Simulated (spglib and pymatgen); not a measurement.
Total pair distribution g(r) of the ideal crystal, all pairs weighted alike, broadened by a Gaussian of σ = 0.08 Å:

```
r (Å) | g(r)
      2.2 |  0.00
      2.3 |  0.06
      2.4 | ##### 0.97
      2.5 | ################### 3.49
      2.6 | ############## 2.67
      2.7 | ## 0.45
      2.8 | ### 0.57
      2.9 | #################### 3.75
      3.0 | ############################## 5.56
      3.1 | ############# 2.37
      3.2 | ### 0.51
      3.3 |  0.04
      3.4 |  0.00
      3.5 |  0.00
      3.6 |  0.00
      3.7 |  0.00
      3.8 |  0.00
      3.9 |  0.00
      4.0 |  0.00
      4.1 |  0.00
      4.2 | # 0.14
      4.3 | ####### 1.30
      4.4 | ############## 2.54
      4.5 | ######## 1.44
      4.6 | ############# 2.37
      4.7 | ############## 2.64
      4.8 | #### 0.65
      4.9 | ## 0.31
      5.0 | ########## 1.88
      5.1 | ############### 2.69
      5.2 | #### 0.81
      5.3 |  0.05
      5.4 |  0.01
      5.5 | # 0.15
      5.6 | ##### 1.01
      5.7 | ######## 1.54
      5.8 | ######## 1.39
      5.9 | ########### 1.97
      6.0 | ###### 1.04
```

Question: Which structure gives this pair distribution?
A) YIn5Rh, P4/mmm (No. 123), a = b = 4.6378 Å, c = 7.4429 Å, α = β = γ = 90.00°
B) YInCu, P-62m (No. 189), a = b = 7.4299 Å, c = 3.9474 Å, α = β = 90.00°, γ = 120.00°
C) Y(CuGe)2, I4/mmm (No. 139), a = b = 4.0307 Å, c = 10.2744 Å, α = β = γ = 90.00°
D) YInCu4, F-43m (No. 216), a = b = c = 7.1779 Å, α = β = γ = 90.00°

Answer: D, YInCu4, F-43m (No. 216), a = b = c = 7.1779 Å, α = β = γ = 90.00°

Other candidates: YInCu, DFT-relaxed, Materials Project mp-1080624; YIn5Rh, DFT-relaxed, Materials Project mp-1206242; Y(CuGe)2, DFT-relaxed, Materials Project mp-4520.

Structure: Materials Project mp-1071645, relaxed with DFT. (spglib and pymatgen; tolerance 0.01 Å.)
